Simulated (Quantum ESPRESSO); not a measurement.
How field gradients follow strain in Cs$_{2}$LiGaF$_{6}$ (P-3m1)

```yaml
crystal:
  lattice:
    - [6.36088, 0.00000, 0.00000]
    - [-3.18044, 5.50868, 0.00000]
    - [0.00000, 0.00000, 5.17960]
  atoms:
    - { symbol: Cs, position: [0.66667, 0.33333, 0.73177] }
    - { symbol: Cs, position: [0.33333, 0.66667, 0.26823] }
    - { symbol: Li, position: [0.00000, 0.00000, 0.50000] }
    - { symbol: Ga, position: [0.00000, 0.00000, 0.00000] }
    - { symbol: F, position: [0.27670, 0.13835, 0.22929] }
    - { symbol: F, position: [0.72330, 0.86165, 0.77071] }
    - { symbol: F, position: [0.86165, 0.13835, 0.22929] }
    - { symbol: F, position: [0.13835, 0.86165, 0.77071] }
    - { symbol: F, position: [0.86165, 0.72330, 0.22929] }
    - { symbol: F, position: [0.13835, 0.27670, 0.77071] }
```
The cell comes from the Materials Project (a computed structure). It is Cs2LiGaF6 in P-3m1; whether this form has been observed was not checked. Stability against distortions was not tested.

Isotropic strain: all lattice vectors are scaled together, so the volume changes by about three times as much; fractional positions kept.

Method: field gradients by the PAW reconstruction of the field gradient on a scalar-relativistic PBE ground state (a modified build of Quantum ESPRESSO, JTH datasets), 22.5 Ha, k-mesh 4×4×5 through Γ. Values are those of the named site's first atom. Cores are frozen. Against all-electron runs on small test molecules, this scheme's |Vzz| missed by +6 % on Li, −8 % on Ga, −6 to +4 % (−29 % in KF) on F. Cs had no test against all-electron runs. Spin–orbit coupling is left out, a limit on Cs.

Unchanged cell: Vzz Cs (a.u.) = 0.382, Vzz Ga (a.u.) = -0.221, Vzz F (a.u.) = 0.892.

Task: How do these values move along the path (lattice scale factor: 0.98, 1.02)?

Result: 
| lattice scale factor | Vzz Cs (a.u.) | Vzz Ga (a.u.) | Vzz F (a.u.) |
|---|---|---|---|
| 0.98 | 0.421 | -0.236 | 0.840 |
| 1 | 0.382 | -0.221 | 0.892 |
| 1.02 | 0.350 | -0.207 | 0.942 |
